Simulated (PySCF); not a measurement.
Gas-phase reaction: 2 Si2H5 + 2 SiH4 ⇌ 3 Si2H6

Method: PySCF energies plus ideal-gas RRHO corrections (1 bar). † marks an energy on the PBE0/def2-TZVP geometry and frequencies. MP2 and CCSD(T) freeze the core. Open shells (unrestricted): Si2H5 (multiplicity 2); the rest are closed-shell singlets. Si2H5: computed as isolated molecules; such fragments, hydroxides, amides, oligomers or adducts are transient or little studied in the gas. MP2 isn't extrapolated to the basis-set limit. CCSD(T) isn't extrapolated to the basis-set limit.

MP2/def2-TZVPP† gives ΔH°(298 K) = -288 kJ.

Task: What do HF/def2-TZVP†, CCSD(T)/def2-TZVPP†, ωB97X-V/def2-TZVP† give?

Result: HF/def2-TZVP†: -207 kJ; CCSD(T)/def2-TZVPP†: -287 kJ; ωB97X-V/def2-TZVP†: -306 kJ. For scale, ΔH°(298 K) is -288 kJ at this level, -298 kJ at ωB97M-V/def2-TZVP†, and runs from -325 to -207 kJ over the 19 levels computed.
